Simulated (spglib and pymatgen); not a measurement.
# Ta$_{2}$H: one structure

```
CELL_PARAMETERS angstrom
      1.72050    -2.37147     0.00000
      1.72050     2.37147     0.00000
      0.00000     0.00000     4.75857
ATOMIC_POSITIONS crystal
  Ta 0.00000 0.50000 0.26457
  Ta 0.50000 0.00000 0.73543
  H  0.00000 0.00000 0.00000
```

Convert this structure to an XYZ file.


```xyz
3
Lattice="1.7205 -2.3715 0.0000 1.7205 2.3715 0.0000 0.0000 0.0000 4.7586" Properties=species:S:1:pos:R:3 pbc="T T T"
Ta     0.8602     1.1857     1.2590
Ta     0.8602    -1.1857     3.4996
H      0.0000     0.0000     0.0000
```

Coordinates from mp-24082 of the Materials Project (computed, not measured). By spglib and pymatgen, symprec 0.01 Å.
